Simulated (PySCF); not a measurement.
Gas-phase reaction: AlHCl2 + H2 = AlH2Cl + HCl

Method: PySCF energies (xtb for GFN2) plus ideal-gas RRHO corrections (1 bar). † marks an energy on the PBE0/def2-TZVP geometry and frequencies; other levels use their own. MP2 and CCSD(T) freeze the core. 6-31G* has spherical d functions here. All species are closed-shell singlets. B3LYP is the form with VWN-RPA correlation. AlHCl2, AlH2Cl: computed as isolated molecules; such fragments, hydroxides, amides, oligomers or adducts are transient or little studied in the gas. MP2 isn't extrapolated to the basis-set limit; its ΔH°(298 K) is 148.4 kJ in def2-SVP and 152.9 kJ in def2-TZVPP. CCSD(T) isn't extrapolated to the basis-set limit; its ΔH°(298 K) is 140.0 kJ in def2-SVP and 143.4 kJ in def2-TZVPP. The harmonic model lacks anharmonicity and excited electronic states, which grow with temperature; levels with a mode under 35 cm⁻¹ are left out.

```tsv
level	ΔE electronic, kJ	ΔH°(298 K), kJ	ΔS°(298 K), J/K	ΔG°(1400 K), kJ
B3LYP/6-31G*	149	150	21	129
BLYP/def2-TZVP†	141	142	21	121
CCSD(T)/def2-TZVPP†	142	143	21	122
GFN2-xTB	114	116	19	96
MP2/def2-TZVPP†	151	153	21	131
PBE/def2-SVP	143	144	20	123
PBE0/def2-TZVP	143	144	21	123
LDA/def2-TZVP†	142	143	21	122
```
ΔH° is lowest at GFN2-xTB and highest at MP2/def2-TZVPP†. No reference value is set beside these.
